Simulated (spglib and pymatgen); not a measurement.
The cell below is in an arbitrary setting: basis, origin, orientation and order of atoms are not standard.

```cif
data_B6Ru4
_chemical_formula_sum 'B6 Ru4'
_space_group_name_H-M_alt 'P 1'
_space_group_IT_number 1
_cell_length_a 2.90998
_cell_length_b 13.73886
_cell_length_c 5.04025
_cell_angle_alpha 111.522
_cell_angle_beta 150.000
_cell_angle_gamma 71.475
loop_
_space_group_symop_operation_xyz
  'x, y, z'
loop_
_atom_site_label
_atom_site_type_symbol
_atom_site_fract_x
_atom_site_fract_y
_atom_site_fract_z
_atom_site_occupancy
B1 B 0.97039 0.55142 0.28937 1
B2 B 0.97039 0.05142 0.45604 1
B3 B 0.97039 0.33198 0.06993 1
B4 B 0.97039 0.27086 0.67548 1
B5 B 0.97039 0.77086 0.50881 1
B6 B 0.97039 0.83198 0.23660 1
Ru1 Ru 0.97039 0.66148 0.06610 1
Ru2 Ru 0.97039 0.94136 0.67931 1
Ru3 Ru 0.97039 0.44136 0.84598 1
Ru4 Ru 0.97039 0.16148 0.89943 1
```

Problem. Reduce this cell to its standard setting and name the space group.

Solution. Hexagonal, point group 6/mmm, Pearson symbol hP10; the primitive cell holds 10 atoms. Sites, in one of the equivalent choices of origin:

Space group P6₃/mmc (No. 194); a = b = 2.910 Å, c = 12.781 Å, α = β = 90.00°, γ = 120.00°

```csv
atom,site,symmetry,x,y,z
B,2d,-6m2,0.6667,0.3333,0.2500
B,4f,3m.,0.6667,0.3333,0.0306
Ru,4f,3m.,0.3333,0.6667,0.1399
```

Coordinates from mp-13854 of the Materials Project (computed, not measured). (spglib and pymatgen; tolerance 0.01 Å.)
